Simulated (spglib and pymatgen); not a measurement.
BaZrSe3 structure problem

The cell below is in an arbitrary setting: basis, origin, orientation and order of atoms are not standard.

```
BaZrSe3
1.0
    1.92048    -2.69779    15.29291
   -1.36998    -6.28160   -16.94608
    4.56861    -8.84349    -1.05332
Ba Se Zr
4 12 4
Direct
  0.64785   0.69376   0.20875
  0.31687   0.71166   0.05763
  0.45009   0.34488   0.05763
  0.51463   0.06054   0.20875
  0.59218   0.52551   0.59617
  0.96541   0.58112   0.27855
  0.05327   0.27854   0.38811
  0.04685   0.37184   0.98783
  0.02062   0.45395   0.59617
  0.37254   0.87991   0.67021
  0.99931   0.82430   0.98783
  0.91787   0.03358   0.27855
  0.57295   0.28838   0.87827
  0.39177   0.11704   0.38811
  0.91145   0.12688   0.87827
  0.94410   0.95147   0.67021
  0.77761   0.55722   0.44245
  0.51465   0.67574   0.82393
  0.45007   0.72968   0.44245
  0.18711   0.84820   0.82393
```

What is the symmetry of this crystal? Give space group, standard cell and sites.

Orthorhombic, point group mmm, Pearson symbol oP20; the primitive cell holds 20 atoms. Sites, in one of the equivalent choices of origin:

Space group Pnma (No. 62); a = 9.1469 Å, b = 4.0649 Å, c = 15.1101 Å, α = β = γ = 90.00°

| atom | site | symmetry | x | y | z |
|---|---|---|---|---|---|
| Ba | 4c | .m. | 0.4334 | 0.2500 | 0.1744 |
| Zr | 4c | .m. | 0.1638 | 0.2500 | 0.9407 |
| Se | 4c | .m. | 0.1693 | 0.2500 | 0.5049 |
| Se | 4c | .m. | 0.0238 | 0.2500 | 0.1046 |
| Se | 4c | .m. | 0.2142 | 0.7500 | 0.2870 |

The structure is the DFT-relaxed one (GGA, GGA+U or r2SCAN) of Materials Project entry mp-998427. Worked out with spglib and pymatgen to 0.01 Å.
